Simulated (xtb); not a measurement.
xtb input (GFN2-xTB):

```bash
xtb mol.xyz --gfn 2 --ohess tight --chrg 1 --uhf 0
```
mol.xyz:
```
13

C      2.02642676     0.10531243     0.07588226
C      0.57717562    -0.27682644    -0.20296734
O      0.25890372    -1.29176633    -0.90187972
C     -0.47628969     0.63704179     0.36134379
O     -0.19271122     1.59576557     1.02563882
C     -1.94455865     0.23281925     0.03709280
H      2.22909984     1.08429357    -0.27597333
H      2.70273289    -0.61504148    -0.38570758
H      2.13793844     0.06317312     1.17668384
H     -2.08240524     0.24191002    -1.02259094
H     -2.14349769    -0.75876485     0.48209801
H     -2.62318497     0.91782224     0.56867920
H     -0.50187409    -1.79630788    -1.16216867
```

End of the output:

```
   temp. (K)  partition function   enthalpy   heat capacity  entropy
                                   cal/mol     cal/K/mol   cal/K/mol   J/K/mol
 298.15  VIB   17.7                 2386.298     17.322     13.669
         ROT  0.145E+06              888.752      2.981     26.599
         INT  0.257E+07             3275.051     20.303     40.268
         TR   0.786E+27             1481.254      4.968     39.288
         TOT                        4756.3044    25.2711    79.5566   332.8648

       T/K    H(0)-H(T)+PV         H(T)/Eh          T*S/Eh         G(T)/Eh
   ------------------------------------------------------------------------
    298.15    0.757965E-02    0.107899E+00    0.377999E-01    0.700988E-01
   ------------------------------------------------------------------------

         :::::::::::::::::::::::::::::::::::::::::::::::::::::
         ::                  THERMODYNAMIC                  ::
         :::::::::::::::::::::::::::::::::::::::::::::::::::::
         :: total free energy         -19.691532028609 Eh   ::
         ::.................................................::
         :: total energy              -19.761630812097 Eh   ::
         :: zero point energy           0.100319038979 Eh   ::
         :: G(RRHO) w/o ZPVE           -0.030220255492 Eh   ::
         :: G(RRHO) contrib.            0.070098783487 Eh   ::
         :::::::::::::::::::::::::::::::::::::::::::::::::::::
imag cut-off (cm-1) :    5.00
 found            1  significant imaginary frequency
 writing imag mode distorted coords to xtbhess.xyz
 for further optimization.

optimized geometry written to: xtbopt.xyz

           -------------------------------------------------
          | TOTAL ENERGY              -19.761630812097 Eh   |
          | TOTAL ENTHALPY            -19.653732119513 Eh   |
          | TOTAL FREE ENERGY         -19.691532028609 Eh   |
          | GRADIENT NORM               0.000264137281 Eh/α |
          | HOMO-LUMO GAP               1.631296997522 eV   |
           -------------------------------------------------
Note: The following floating-point exceptions are signalling: IEEE_UNDERFLOW_FLAG IEEE_DENORMAL
normal termination of xtb

------------------------------------------------------------------------
------------------------------------------------------------------------
 total:
 SCF:
 ANC optimizer:
 analytical hessian:
```

It need not be the lowest isomer of its formula.
